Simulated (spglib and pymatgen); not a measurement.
**CsVN2 in Fd-3m**

```cif
data_Cs8N16V8
_chemical_formula_sum 'Cs8 V8 N16'
_space_group_name_H-M_alt 'Fd-3m :1'
_space_group_IT_number 227
_space_group_name_Hall 'F 4d 2 3 -1d'
_cell_length_a 8.34387
_cell_length_b 8.34387
_cell_length_c 8.34387
_cell_angle_alpha 90.000
_cell_angle_beta 90.000
_cell_angle_gamma 90.000
loop_
_atom_site_label
_atom_site_type_symbol
_atom_site_symmetry_multiplicity
_atom_site_Wyckoff_symbol
_atom_site_fract_x
_atom_site_fract_y
_atom_site_fract_z
_atom_site_occupancy
Cs1 Cs 8 a 0.00000 0.00000 0.00000 1
V1 V 8 b 0.50000 0.50000 0.50000 1
N1 N 16 d 0.62500 0.62500 0.62500 1
```

Question: Describe the stacking of atomic layers parallel to (001) and the surface mesh of an ideal cut.

Answer: Surface mesh 5.900 Å × 5.900 Å, angle 90.0°, area 34.81 Å². The stacking repeats (up to a lateral shift) every 4.172 Å. Layers (atoms within 0.1 Å grouped), per mesh:

```csv
layer,height (Å),atoms,gap to next (Å)
1,0.00,Cs V,1.04
2,1.04,N2,1.04
3,2.09,Cs V,1.04
4,3.13,N2,1.04
```

Structure: Materials Project mp-1029293, relaxed with DFT. Analysis: spglib and pymatgen, 0.01 Å.
